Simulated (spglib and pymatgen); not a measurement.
Data:

```
PrPO4
1.0
   -3.57226     3.57226     3.12824
    3.57226    -3.57226     3.12824
    3.57226     3.57226    -3.12824
Pr P O
2 2 8
Direct
  0.00000   0.00000   0.00000
  0.75000   0.25000   0.50000
  0.25000   0.75000   0.50000
  0.50000   0.50000   0.00000
  0.23081   0.90109   0.32972
  0.65109   0.82137   0.17028
  0.57137   0.90109   0.67028
  0.65109   0.48081   0.82972
  0.51919   0.34891   0.17028
  0.09891   0.76919   0.67028
  0.17863   0.34891   0.82972
  0.09891   0.42863   0.32972
```

What is the symmetry of this crystal? Give space group, standard cell and sites.

Tetragonal, point group 4/mmm, Pearson symbol tI24; the primitive cell holds 12 atoms. Sites, in one of the equivalent choices of origin:

Space group I4₁/amd, origin choice 1 (No. 141); a = 7.145 Å, b = 7.145 Å, c = 6.256 Å, α = 90.00°, β = 90.00°, γ = 90.00°

```json
[
 {"atom": "Pr", "site": "4a", "symmetry": "-4m2", "x": "0.0000", "y": "0.0000", "z": "0.0000"},
 {"atom": "P", "site": "4b", "symmetry": "-4m2", "x": "0.0000", "y": "0.0000", "z": "0.5000"},
 {"atom": "O", "site": "16h", "symmetry": ".m.", "x": "0.3297", "y": "0.0000", "z": "0.0989"}
]
```

Structure: Materials Project mp-1102008, relaxed with DFT. (spglib and pymatgen; tolerance 0.01 Å.)
